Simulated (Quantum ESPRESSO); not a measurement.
```
CELL_PARAMETERS angstrom
      0.00000     6.01789     6.01789
      6.01789     0.00000     6.01789
      6.01789     6.01789     0.00000
ATOMIC_POSITIONS crystal
  Rb 0.75000 0.75000 0.75000
  Rb 0.25000 0.25000 0.25000
  Tl 0.50000 0.50000 0.50000
  Bi 0.00000 0.00000 0.00000
  Br 0.76150 0.23850 0.23850
  Br 0.23850 0.76150 0.76150
  Br 0.23850 0.76150 0.23850
  Br 0.76150 0.23850 0.76150
  Br 0.23850 0.23850 0.76150
  Br 0.76150 0.76150 0.23850
```
Geometry: a computed entry of the Materials Project; it was not checked against measured cells. It is Rb2TlBiBr6 in Fm-3m; whether this form has been observed was not checked. Stability against distortions was not tested.

A lattice sum over point charges, one formal value an element (Rb +1, Tl +1, Bi +3, Br -1), with no Sternheimer factor, costs far less than a self-consistent run. Taken along the main axis of each site's self-consistent tensor, it gives:

```
site                          V along that axis, point charges (a.u.)
----------------------------  ---------------------------------------
Br (atoms 5, 6, 7, 8, 9, 10)                                    0.033
```

How do the values of PBE PAW (JTH datasets; density from pw.x of a modified build of Quantum ESPRESSO, gradients reconstructed from it by a script) compare?


| site | Vzz, PAW (a.u.) | PAW over point charges |
|---|---|---|
| Br | 2.437 | 75 |
  Cores are frozen. Against all-electron runs on small test molecules, this scheme's |Vzz| missed by −5 % on Br.
